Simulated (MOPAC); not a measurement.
MOPAC input (PM6):

```
PM6 PRECISE GNORM=0.05 LET XYZ GEO-OK AUX(PRECISION=9) THREADS=1
C2H2Cl2

C    -1.73210000 1   -0.03807900 1    0.20717400 1
C    -0.41943800 1   -0.00922100 1    0.05016800 1
Cl    0.55798300 1   -1.43856200 1    0.04393500 1
Cl    0.46903200 1    1.46114000 1   -0.16677500 1
H    -2.30348900 1    0.87811500 1    0.20466800 1
H    -2.24654600 1   -0.97814600 1    0.33955500 1
```

Output:

```
 *******************************************************************************
 **                                                                           **
 **                              MOPAC v23.2.5                                **
 **                                                                           **
 *******************************************************************************
 ** MOPAC's Digital Object Identifier: https://doi.org/10.5281/zenodo.6511958 **
 **                                                                           **
 ** Please cite the open-source release paper for use of this MOPAC version:  **
 ** J. E. Moussa and J. J. P. Stewart (2026)                                  **
 ** MOPAC: An open-source semiempirical molecular orbital program             **
 ** J. Open Source Softw., 11(119), 8025, https://doi.org/10.21105/joss.08025 **
 *******************************************************************************

                              PM6 CALCULATION RESULTS

 *******************************************************************************
 *  PM6        - The PM6 Hamiltonian to be used
 *  GEO-OK     - OVERRIDE INTERATOMIC DISTANCE AND OTHER SAFETY CHECKS
 *  LET        - OVERRIDE SOME SAFETY CHECKS
 *  PRECISE    - TIGHTER CRITERIA TO BE USED
 *  XYZ        - CARTESIAN COORDINATE SYSTEM TO BE USED
 *  GNORM      - EXIT WHEN GRADIENT NORM DROPS BELOW 0.050
 *  AUX        - OUTPUT AUXILIARY INFORMATION
 *******************************************************************************
PM6 PRECISE GNORM=0.05 LET XYZ GEO-OK AUX(PRECISION=9) THREADS=1
 C2H2Cl2

   ATOM   CHEMICAL          X               Y               Z
  NUMBER   SYMBOL      (ANGSTROMS)     (ANGSTROMS)     (ANGSTROMS)

     1       C         -1.73210000  *  -0.03807900  *   0.20717400  *
     2       C         -0.41943800  *  -0.00922100  *   0.05016800  *
     3      Cl          0.55798300  *  -1.43856200  *   0.04393500  *
     4      Cl          0.46903200  *   1.46114000  *  -0.16677500  *
     5       H         -2.30348900  *   0.87811500  *   0.20466800  *
     6       H         -2.24654600  *  -0.97814600  *   0.33955500  *

          CARTESIAN COORDINATES

    NO.       ATOM           X           Y           Z

     1         C         -1.7321     -0.0381      0.2072
     2         C         -0.4194     -0.0092      0.0502
     3        Cl          0.5580     -1.4386      0.0439
     4        Cl          0.4690      1.4611     -0.1668
     5         H         -2.3035      0.8781      0.2047
     6         H         -2.2465     -0.9781      0.3396

 General Reference for PM6:
 "Optimization of Parameters for Semiempirical Methods V: Modification of NDDO Approximations
 and Application to 70 Elements", J. J. P. Stewart, J. Mol. Mod., 13, 1173-1213 (2007)
 URL: https://link.springer.com/article/10.1007/s00894-007-0233-4

           Empirical Formula: C2 H2 Cl2  =     6 atoms

      MOLECULAR POINT GROUP   :   C2v

      RHF CALCULATION, NO. OF DOUBLY OCCUPIED LEVELS = 12

          Geometry optimization using EF

          DIAGONAL MATRIX USED AS START HESSIAN

 CYCLE:     1  GRAD.:    56.375 HEAT:-0.3453102
 CYCLE:     2  GRAD.:   329.637 HEAT:  33.28233
 CYCLE:     3  GRAD.:    56.246 HEAT: 0.1412044
 CYCLE:     4  GRAD.:   168.378 HEAT:  11.29467
 CYCLE:     5  GRAD.:   111.799 HEAT:-0.9119344
 CYCLE:     6  GRAD.:   165.449 HEAT:  8.407288
 CYCLE:     7  GRAD.:    77.459 HEAT:-0.2520069
 CYCLE:     8  GRAD.:   193.292 HEAT: 0.1565911
 CYCLE:     9  GRAD.:    46.366 HEAT:-0.9487275
 CYCLE:    10  GRAD.:    31.956 HEAT: -1.159981
 CYCLE:    11  GRAD.:   121.431 HEAT:-0.8401639
 CYCLE:    12  GRAD.:    21.625 HEAT: -1.233144
 CYCLE:    13  GRAD.:    38.882 HEAT:-0.9011594
 CYCLE:    14  GRAD.:    12.799 HEAT: -1.299227
 CYCLE:    15  GRAD.:     5.598 HEAT: -1.314732
 CYCLE:    16  GRAD.:    33.829 HEAT: -1.225839
 CYCLE:    17  GRAD.:     0.915 HEAT: -1.317610
 CYCLE:    18  GRAD.:     0.317 HEAT: -1.317697
 CYCLE:    19  GRAD.:     0.215 HEAT: -1.317702
 CYCLE:    20  GRAD.:     0.003 HEAT: -1.317705

     GRADIENT =  0.00252 IS LESS THAN CUTOFF =  0.05000

 -------------------------------------------------------------------------------
 PM6 PRECISE GNORM=0.05 LET XYZ GEO-OK AUX(PRECISION=9) THREADS=1
 C2H2Cl2

     GEOMETRY OPTIMISED USING EIGENVECTOR FOLLOWING (EF).
     SCF FIELD WAS ACHIEVED

                              PM6 CALCULATION
                                                       MOPAC v23.2.5 Linux

          FINAL HEAT OF FORMATION =         -1.31770 KCAL/MOL =      -5.51328 KJ/MOL

          COSMO AREA              =        111.60 SQUARE ANGSTROMS
          COSMO VOLUME            =         97.59 CUBIC ANGSTROMS

          GRADIENT NORM           =          0.00252          =       0.00103 PER ATOM
          IONIZATION POTENTIAL    =         10.214646 EV
          HOMO LUMO ENERGIES (EV) =        -10.215 -0.003
          NO. OF FILLED LEVELS    =         12
          MOLECULAR WEIGHT        =         96.9438         POINT GROUP:  C2v

          MOLECULAR DIMENSIONS (Angstroms)

            Atom       Atom       Distance
            H     5   Cl     3     3.69736
            H     6   Cl     4     3.61781
            H     6    H     5     0.00000

          SCF CALCULATIONS        =         21

   ATOM   CHEMICAL          X               Y               Z
  NUMBER   SYMBOL      (ANGSTROMS)     (ANGSTROMS)     (ANGSTROMS)

     1       C         -1.73741260  *  -0.03819155  *   0.20780900  *
     2       C         -0.41971902  *  -0.00922501  *   0.05020169  *
     3      Cl          0.56731977  *  -1.40610079  *   0.04035758  *
     4      Cl          0.48035834  *   1.42912876  *  -0.16566884  *
     5       H         -2.35438478  *   0.85319925  *   0.21257087  *
     6       H         -2.29889065  *  -0.95549661  *   0.34400043  *

                             CARTESIAN COORDINATES

   1    C       -1.737412599    -0.038191548     0.207809003
   2    C       -0.419719017    -0.009225007     0.050201686
   3   Cl        0.567319771    -1.406100787     0.040357581
   4   Cl        0.480358339     1.429128757    -0.165668836
   5    H       -2.354384779     0.853199249     0.212570868
   6    H       -2.298890653    -0.955496606     0.344000434

           Empirical Formula: C2 H2 Cl2  =     6 atoms

      MOLECULAR POINT GROUP   :   C2v

                  EIGENVALUES
 -29.09123 -26.39447 -25.89062 -20.63233 -17.31647 -16.12884 -14.10675 -13.47750
 -11.69282 -11.56771 -11.17623 -10.21465  -0.00348   0.16762   0.58912   4.35989
   5.27640   5.61481  86.28291  86.33768  86.54949  87.29975  87.31902  87.55880
  87.62721  87.64588  88.28048  88.33101

              NET ATOMIC CHARGES AND DIPOLE CONTRIBUTIONS

  ATOM NO.   TYPE          CHARGE      No. of ELECS.   s-Pop       p-Pop       d-Pop
    1          C          -0.370182        4.3702     1.12011     3.25007
    2          C           0.083972        3.9160     1.11806     2.79797
    3         Cl          -0.045126        7.0451     1.98929     5.04893     0.00690
    4         Cl          -0.045125        7.0451     1.98929     5.04893     0.00690
    5          H           0.188231        0.8118     0.81177
    6          H           0.188230        0.8118     0.81177
 DIPOLE           X         Y         Z       TOTAL
 POINT-CHG.    -1.514    -0.033     0.181     1.525
 HYBRID         0.229     0.005    -0.027     0.231
 SUM           -1.285    -0.028     0.154     1.295

          ATOMIC ORBITAL ELECTRON POPULATIONS

     Atom    s        px        py        pz      x^2-y^2     xz        z^2       yz        xy
    1  C   1.12011   1.01658   1.17581   1.05769
    2  C   1.11806   0.92926   0.83780   1.03091
    3 Cl   1.98929   1.69237   1.40274   1.95382   0.00175   0.00037   0.00119   0.00073   0.00286
    4 Cl   1.98929   1.74052   1.36824   1.94018   0.00181   0.00038   0.00114   0.00086   0.00270
    5  H   0.81177
    6  H   0.81177

 **********************
 *                    *
 * JOB ENDED NORMALLY *
 *                    *
 **********************

 == MOPAC DONE ==
```

The geometry given is a B3LYP-D3(BJ)/def2-TZVP minimum.
